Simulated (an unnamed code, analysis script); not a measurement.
## Free-standing square Cr monolayer, spacing 2.56 Å: magnetic anisotropy by several levels: cost of one run

unnamed code; unnamed-code DFT on spinors with self-consistent spin-orbit coupling, moments typed along an axis; PBE, PAW set soft_1; PAW set soft_1. The cell holds 1 atom.

input.yaml reads:

```yaml
crystal:
  lattice:
    - [2.56, 0.0, 0.0]
    - [0.0, 2.56, 0.0]
    - [0.0, 0.0, 14.0]
  atoms:
    - { symbol: Cr, position: [0.0, 0.0, 0.5], spin: 3.09, spin_axis: [1.0, 0.0, 0.0] }
kpoints:
  mp_grid: { grid: [14, 14, 1] }
hamiltonian:
  xc: pbe
  pseudopotentials: { kind: paw_fr, paw: { folder: soft_1 } }
scf:
  occupations: { method: fermi_dirac, width: 0.1 }
  max_iter: 120
  convergence: { dr2_threshold: 1.0e-08 }
  lower_state_search: "off"
basis:
  ecutwfc: 420.0
magnetization:
  noncollinear: true
  spin_orbit: true
output:
  hubbard: { sites: [{ species: Cr, l: d }] }
```

Launch:

```console
dft run input.yaml --threads 1 --pin off --max-ram 2048MiB --backend cpu --events-out ev --progress --plain --runs-dir out
```

For reference, a run of the same kind (1 atom, 120 k-points, 22 bands, 1,795 plane waves and two-component spinors; 15 SCF cycles) took 1.7 min and 0.76 GiB on the same hardware.

**Question.** How long does this run take on 1 thread of Arm Neoverse V2, shared host, and how much memory does it need?

A cutoff of 420 eV is a sphere of radius 10.5 Å⁻¹, so a cell of 92 Å³ holds about V·G³/6π² = 1,793 plane waves. Symmetry cuts the 14×14×1 mesh from 196 to 64 points. The run has 64 k-points, 22 bands, 1,795 plane waves and two-component spinors. Taking the work of a cycle as k-points × spins × bands × plane waves, that is 0.53 times the reference, or 55 s at the reference's 15 cycles. The run needed as many. One copy of the wavefunctions takes 0.075 GiB at 16 bytes a coefficient, against 0.14 GiB in the reference; grids, projectors and work arrays come on top. Measured: about 56 s, with a peak of 0.59 GiB. The estimate holds within 25 %.

[Logs and program files are shortened in this print: banners, set-up blocks, solver, clock and traceback lines can be left out without a mark of their own.]

[Logs are printed without paths, hosts, clocks, repeated set-up lines and the standing remarks that a program may print on its own settings, such as how far it seeks lower states.]

[Hosts, paths, dates, database ids (printed as entryN), source tags and the programs' standing remarks are cut or masked in the printed files.]
